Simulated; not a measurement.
## Structural relaxation of random alloy of the zinc-blende AlAs-InAs line, x = 0.375 (64 atoms)

How does random alloy of the zinc-blende AlAs-InAs line, x = 0.375 (64 atoms) relax, and what do bonds, charges and levels look like afterwards?

Method: Kohn-Sham DFT, PBE, PAW (set soft_2), plane waves.

Most raw output is cut from this account.

**1. The structure**

The cell holds 64 atoms: 20 Al, 32 As and 12 In. Cell: a = 11.805 Å, b = 11.805 Å, c = 11.805 Å, α = 90.0°, β = 90.0°, γ = 90.0°. It derives from AlAs (zinc-blende AlAs-InAs) and InAs, repeated 2×2×2. Zinc-blende AlAs-InAs: 64 atoms, 12 of 32 Al sites given to In at random, cell and internal coordinates interpolated linearly between the end members (Vegard's rule); not relaxed, displaced by a Gaussian of 0.02 Å. Lattice constants are starting values near those of PBE.

Limits known from the start: The host structure and its lattice constant were typed by rule, without a check against the phase diagram.

**2. Single point at the start**

A single point comes first, to see the forces before anything moves.

input.yaml

```yaml
crystal:
  lattice:
    - [11.805, 0.0, 0.0]
    - [0.0, 11.805, 0.0]
    - [0.0, 0.0, 11.805]
  atoms:
    - { symbol: Al, position: [0.00275, 0.99896, 0.99911] }
    - { symbol: As, position: [0.12318, 0.12647, 0.1211] }
    - { symbol: In, position: [0.00296, 0.24871, 0.25054] }
    - { symbol: As, position: [0.12458, 0.37748, 0.37151] }
    - { symbol: In, position: [0.24945, 0.99935, 0.25192] }
    - { symbol: As, position: [0.37314, 0.12471, 0.37351] }
    - { symbol: Al, position: [0.25007, 0.25099, 0.99814] }
    - { symbol: As, position: [0.37694, 0.37653, 0.12585] }
[... 52 atom lines left out ...]
    - { symbol: Al, position: [0.74784, 0.50053, 0.75085] }
    - { symbol: As, position: [0.87719, 0.62481, 0.87395] }
    - { symbol: Al, position: [0.75095, 0.75041, 0.50048] }
    - { symbol: As, position: [0.87488, 0.87697, 0.62563] }
kpoints:
  mp_grid: { grid: [2, 2, 2] }
hamiltonian:
  xc: pbe
scf:
  occupations: { method: fermi_dirac, width: 0.1 }
output:
  forces: true
```

Launch:

```sh
dft run input.yaml --threads 6 --pin off --max-ram 76800MiB --backend cuda --events-out ev --progress --plain --runs-dir out
```

It took 5.1 s on 1 × NVIDIA H100 80GB HBM3 with 6 threads of AMD EPYC 7R13 (Zen 3), shared host; peak memory 1.4 GiB.

That memory is the host's; the program planned up to 18.7 GiB on the GPU.

Numbers from this run:

```
free energy            : -233341.6239 eV
free energy per atom   : -3645.9629 eV/atom
SCF cycles             : 8
r.m.s. force component : 0.5995 eV/Å
longest force          : 2.246 eV/Å
Fermi energy           : 6.958 eV
```

The r.m.s. force component of 0.60 eV/Å sets the starting point.

Length of the force by element:

```
element  coordination  atoms  mean length of the force (eV/Å)  spread   least   most
     Al           all     20                            0.222   0.109  0.0733  0.466
     As           all     32                             1.35   0.451   0.145   2.25
     In           all     12                            0.464   0.196   0.164  0.949
```

**3. Cell and atoms relaxed**

The cell is relaxed with the atoms, since the starting lattice needn't suit this functional.

Changes to input.yaml since step 2:

```diff
@@ -15 +15,5 @@
   forces: true
+relax:
+  f_tol: 0.04
+  max_steps: 150
+  cell: {}
```

The job ended after 19 s (1 × NVIDIA H100 80GB HBM3 with 6 threads; peak memory 1.6 GiB).

That memory is the host's; the program planned up to 18.8 GiB on the GPU.

The program notes that the band table was not solved further than the SCF left it.

Step by step:

```
step  energy less that of the first step (eV)  largest force component (eV/Å)  pressure (GPa)  volume (Å³)
   1                                   0.0000                          2.0727            0.49      1645.12
   2                                  -3.3342                          0.1966           -0.63      1654.09
   3                                  -3.4731                          0.0489           -0.03      1635.89
   4                                  -3.4766                          0.0048            0.00      1635.16
  5*                                  -3.4750                          0.0048            0.00      1635.16
```

Relaxation steps marked * repeat the geometry before them on a plane-wave basis chosen anew for their cell, so energy and pressure can jump there.

```
     cell as run  before   after  change
           a (Å)  11.805  11.781  -0.2 %
           b (Å)  11.805  11.781  -0.2 %
           c (Å)  11.805  11.782  -0.2 %
           β (°)   90.00   89.99  -0.0 %
           γ (°)   90.00   90.01  +0.0 %
volume (Å³/atom)   25.71   25.55  -0.6 %
```

The atoms that moved most (Å, as changes of fractional coordinates times the final cell):

```
atom      dx      dy      dz  length
As24   0.222   0.041   0.047   0.231
 As4  -0.005   0.003   0.213   0.213
As58   0.088  -0.162  -0.088   0.204
 As6   0.008   0.198  -0.008   0.198
As62  -0.139   0.098  -0.090   0.193
As16   0.124  -0.072  -0.125   0.190
As60   0.015  -0.002   0.179   0.180
As52  -0.013  -0.178   0.015   0.179
```

The relaxation changed the energy by -54.3 meV/atom, and atoms moved by 0.12 Å r.m.s., 0.23 Å at most.

**4. Structure statistics after relaxation**

Bonds before and after, by the cutoffs listed below:

```
 pair  bonds before  bonds after  mean before (Å)  mean after (Å)  spread before (Å)  spread after (Å)
As-Al            80           80            2.558           2.495              0.024             0.015
As-In            48           48            2.553           2.652              0.030             0.012
```

Density 4.38 g/cm³, 25.55 Å³ an atom.

Pair distribution functions g(r), in bins of 0.2 Å:

```
r (Å)  total  As-As  As-Al  As-In  Al-Al  Al-In  In-In
 2.40   2.28   0.00   7.30   0.00   0.00   0.00   0.00
 2.60   3.97   0.00   5.75  11.60   0.00   0.00   0.00
 2.80   0.00   0.00   0.00   0.00   0.00   0.00   0.00
 3.00   0.00   0.00   0.00   0.00   0.00   0.00   0.00
 3.20   0.00   0.00   0.00   0.00   0.00   0.00   0.00
 3.40   0.00   0.00   0.00   0.00   0.00   0.00   0.00
 3.60   0.00   0.00   0.00   0.00   0.00   0.00   0.00
 3.80   0.00   0.00   0.00   0.00   0.00   0.00   0.00
 4.00   2.16   6.27   0.00   0.00   3.35   2.29   0.00
 4.20   4.12   4.98   0.00   0.00  10.36  12.65  10.71
 4.40   0.77   2.85   0.00   0.00   0.00   0.00   1.45
 4.60   0.28   0.00   0.37   0.85   0.00   0.00   0.00
 4.80   2.59   0.00   4.97   5.52   0.00   0.00   0.00
 5.00   2.12   0.00   4.56   3.69   0.00   0.00   0.00
 5.20   0.13   0.00   0.31   0.19   0.00   0.00   0.00
 5.40   0.00   0.00   0.00   0.00   0.00   0.00   0.00
 5.60   0.02   0.08   0.00   0.00   0.00   0.00   0.00
 5.80   1.06   1.88   0.00   0.00   2.11   2.46   2.66
 6.00   0.67   1.49   0.00   0.00   1.47   0.99   1.01
 6.20   0.45   0.07   1.07   0.56   0.00   0.00   0.00
 6.40   1.77   0.00   3.46   3.69   0.00   0.00   0.00
 6.60   0.75   0.00   1.41   1.65   0.00   0.00   0.00
 6.80   0.00   0.00   0.00   0.00   0.00   0.00   0.00
 7.00   0.49   1.77   0.00   0.00   0.00   0.33   0.36
 7.20   3.38   5.15   0.00   0.00   7.82   8.92   8.03
 7.40   0.95   2.34   0.31   0.36   1.15   0.76   0.00
 7.60   1.67   0.11   3.02   3.70   0.00   0.00   0.00
 7.80   0.98   0.00   2.22   1.52   0.00   0.00   0.00
```

Bonds by pair of elements; cutoffs follow the first minimum of g(r), held within bounds set by covalent radii, and pairs that aren't listed don't count as bonded:

```
pair A-B  cutoff (Å)  bonds  mean length (Å)  spread (Å)  shortest (Å)  B about A  A about B
   As-Al        2.93     80             2.50       0.015          2.46        2.5          4
   As-In        3.08     48             2.65       0.012          2.63        1.5          4
```

How many atoms have how many bonded neighbours:

```
element  mean   4
     Al     4  20
     As     4  32
     In     4  12
```

Bond angles, per cent of each kind in bins of 5°:

```
angle (°)  As-Al-As  Al-As-In  Al-As-Al  As-In-As  In-As-In
  100–105       6.7       7.3       0.0       0.0      37.5
  105–110      53.3      60.4      18.1      56.9      62.5
  110–115      40.0      32.3      73.6      43.1       0.0
  115–120       0.0       0.0       8.3       0.0       0.0
```

Bond angles (no mean is given where the spread exceeds 20°):

```
   angle  count  mean (°)  spread (°)
As-Al-As    120       110         2.5
Al-As-In     96       108         2.4
Al-As-Al     72       112         2.2
As-In-As     72       109         2.3
In-As-In     24       106           2
```

Rings of the network by King's shortest-path rule, up to 12 atoms, one path for each pair of neighbours; H, halogens, alkali and alkaline-earth atoms are left out, and the last column divides by all other atoms, bonded or not:

```
ring size (atoms)  rings  per network atom
                6    128                 2
```

Counting bonds as in the table, all Al atoms have 4, all As atoms have 4 and all In atoms have 4 bonded neighbours. The As-Al-As angle averages 110° with a spread of 2°. All rings counted have 6 atoms.

**5. Single point at the relaxed geometry**

The electronic structure is read at the final geometry, in a run of its own.

input.yaml

```yaml
crystal:
  lattice:
    - [11.78102, -0.00147, 0.00149]
    - [-0.00147, 11.78062, 0.00097]
    - [0.00149, 0.00097, 11.78171]
  atoms:
    - { symbol: Al, position: [0.99779, 0.00023, 0.99732] }
    - { symbol: As, position: [0.12621, 0.12376, 0.11044] }
    - { symbol: In, position: [0.00066, 0.24988, 0.24992] }
    - { symbol: As, position: [0.12413, 0.37771, 0.38961] }
    [... 54 atom lines left out ...]
    - { symbol: In, position: [0.5049, 0.74554, 0.75006] }
    - { symbol: As, position: [0.62579, 0.87595, 0.88965] }
    - { symbol: Al, position: [0.75046, 0.50051, 0.74977] }
    - { symbol: As, position: [0.86542, 0.63316, 0.86628] }
    - { symbol: Al, position: [0.75417, 0.74306, 0.4976] }
    - { symbol: As, position: [0.87789, 0.86892, 0.61734] }
kpoints:
  mp_grid: { grid: [2, 2, 2] }
hamiltonian:
  xc: pbe
scf:
  occupations: { method: fermi_dirac, width: 0.1 }
output:
  forces: true
  stress: true
  populations: true
  dos:
    method: { smearing: { sigma: 0.08 } }
    de: 0.05
    projected: { site_lists: { Al: [Al], As: [As], In: [In] } }
  eigenvalues: true
  write_density: true
  write_potential: true
  volumetric_format: npy
```

It took 9.9 s on 1 × NVIDIA H100 80GB HBM3 with 6 threads; peak memory 2.8 GiB.

That memory is the host's; the program planned up to 20.5 GiB on the GPU.

Read from the output:

```yaml
free_energy: -233345.0990 eV
free_energy_per_atom: -3646.0172 eV/atom
scf_cycles: 9
pressure: -0.001778 GPa
r_m_s_force_component: 0.00168 eV/Å
longest_force: 0.00664 eV/Å
fermi_energy: 7.016 eV
spacing_of_highest_filled_and_lowest_empty_level: 0.8068 eV
levels_partly_filled_by_over_2_per_cent: 1
spilling_of_the_projection: 0.00213
```

Löwdin charges by element (they lack the spilled electrons, 0.023 e an atom on average):

```
element  coordination  atoms  mean charge (e)  spread   least    most
     Al           all     20            0.389  0.0022   0.383   0.392
     As           all     32           -0.306  0.0172  -0.336  -0.275
     In           all     12            0.292  0.0051   0.287   0.298
```

Charge against the make-up of the first shell:

```
In neighbours of As  atoms  mean charge (e)
                  0      3           -0.336
                  1     15           -0.316
                  2      9           -0.297
                  3      5           -0.276
```

States in the cell by windows of 0.5 eV, zero at the Fermi level; the larger projections on atomic orbitals stand beside the total:

```
from (eV)  to (eV)  total  As p  Al p  In p  Al s  In s  As s
      -10     -6.5    0.0   0.0   0.0   0.0   0.0   0.0   0.0
     -6.5       -6    0.3   0.1   0.0   0.0   0.0   0.1   0.0
       -6     -5.5   28.7  14.2   1.5   0.7   5.7   5.8   0.6
     -5.5       -5   15.3   7.7   0.6   0.3   3.5   2.1   0.9
       -5     -4.5    5.8   3.0   0.5   0.2   1.2   0.4   0.5
     -4.5       -4    6.4   3.3   0.4   0.1   1.1   0.6   0.8
       -4     -3.5   11.8   6.9   2.4   1.1   0.5   0.3   0.4
     -3.5       -3   22.7  13.8   4.9   1.9   0.8   0.6   0.6
       -3     -2.5   18.2  11.5   3.9   1.8   0.4   0.2   0.2
     -2.5       -2   31.8  21.2   5.7   3.3   0.5   0.4   0.4
       -2     -1.5   23.4  16.7   3.2   2.4   0.3   0.2   0.2
     -1.5       -1   19.1  14.6   1.7   2.3   0.1   0.1   0.0
       -1     -0.5    8.1   6.7   0.5   0.8   0.0   0.0   0.0
     -0.5        0    0.5   0.4   0.0   0.0   0.0   0.0   0.0
        0      0.5    0.2   0.0   0.0   0.0   0.1   0.1   0.1
      0.5        1    0.7   0.1   0.2   0.1   0.1   0.1   0.1
        1      1.5    5.3   0.6   1.6   0.6   0.6   0.7   0.8
      1.5        2   21.7   5.0   4.7   2.1   2.0   3.4   2.6
        2      2.5   18.2   3.3   4.8   2.9   2.1   1.1   2.3
      2.5        3   24.2   6.4   4.6   2.6   4.0   1.8   1.7
```

Between -26 and -10 eV lie 184 more states.

The stored curve holds about 376 of the 696 electrons; the rest, give or take the few that broadening carries across the Fermi level, lie in deeper levels below its range.

The levels nearest the highest filled one (over half full), pooled over k-points and spins:

```
level less the highest filled one (eV)  occupation
                                -0.105        2.00
                                -0.105        1.99
                               -0.0613        1.99
                               -0.0382        1.99
                               -0.0318        1.99
                                     0        1.98
                                 0.807       0.076
                                  1.33           0
                                  1.49           0
                                  1.50           0
                                  1.50           0
                                  1.52           0
```

Electrostatic potential energy in the ac plane at fractional y = 0.000, with atoms of Al and In within 0.2 Å of it. With pseudopotentials it is smooth inside the atoms' cores, unlike the true potential.

Ten even steps from '0' (-35 eV) to '9' (11 eV), each cell a mean:
```
656899999999986566579999999999756
668999999999998766789999999999876
899999999999999999999999999999998
999999877889999999999998777899999
999998521268999999999973112689999
999996100037999999999851000389999
999997200037999999999862001589999
999998743578999999999986546899999
999999988899999999999999889999999
788999999999998877899999999999988
557899999999986312589999999999865
765899999999973000168999999999757
656899999999983000269999999999756
678999999999997534689999999999876
999999999999999888999999999999999
999999877789999999999998778999999
999998521258999999999974224799999
999997200027999999999850000489999
999997300037999999999851001589999
999998753478999999999985335799999
999999988899999999999998888999999
889999999999999888899999999999988
567999999999997555689999999999865
756899999999986577568999999999757
```
Columns run along a (11.8 Å; values clipped at the 3rd and 97th percentile), rows up along c (11.8 Å). Atoms in or near the plane, at fractional coordinates: Al at (0.00, 0.00), In at (0.25, 0.25), Al at (0.00, 0.50), In at (0.25, 0.75), Al at (0.50, 0.00), In at (0.75, 0.25), In at (0.50, 0.50), In at (0.75, 0.75).

(Part 1 of 2 ends here.)

[Logs are printed without paths, hosts, clocks, repeated set-up lines and the standing remarks that a program may print on its own settings, such as how far it seeks lower states.]

[Hosts, paths, dates, database ids (printed as entryN), source tags and the programs' standing remarks are cut or masked in the printed files.]
